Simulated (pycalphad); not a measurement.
Computed with pycalphad from the COST 507 light-alloy database (1999), at 1 atm. These are 1990s assessments: newer ones move some temperatures and phases. Not assessed as a whole: an extrapolation from subsystems, which can miss ternary compounds. Phase fractions are per mole of atoms. Diffusion is slow at the low end, where real alloys seldom reach equilibrium.

Task: Give the equilibrium state of Al-1.79Mg-0.25Cr (at.%) at 600 K.

Result: 
```
T = 600.00 K, P = 101325 Pa, N = 1 mol of atoms
G = -20556 J/mol, H = 7901 J/mol, S = 47.43 J/(mol K)  (SER reference)
chemical potentials (J/mol): Al -20079, Mg -35986, Cr -97016
phase             fraction      x(Al)      x(Mg)      x(Cr)
FCC_A1              0.9819     0.9817     0.0182   8.84e-05
AL13CR2             0.0181     0.8667       none     0.1333
```

Task: Give the equilibrium state of Al-1.79Mg-0.25Cr (at.%) at 350 K.

Result: 
```
T = 350.00 K, P = 101325 Pa, N = 1 mol of atoms
G = -10367 J/mol, H = 1141 J/mol, S = 32.88 J/(mol K)  (SER reference)
chemical potentials (J/mol): Al -10040, Mg -16917, Cr -91461
phase             fraction      x(Al)      x(Mg)      x(Cr)
FCC_A1              0.9621     0.9891     0.0109   8.58e-08
ALMG_BETA           0.0191     0.6114     0.3886       none
AL13CR2             0.0187     0.8667       none     0.1333
```

Database names, with the compositions (at.%) that they take in these runs: AL13CR2: Al 87 Cr 13; ALMG_BETA: Al 61 Mg 39. FCC_A1 is fcc. An entry "none" or "no" means that the model of the phase leaves that element out.
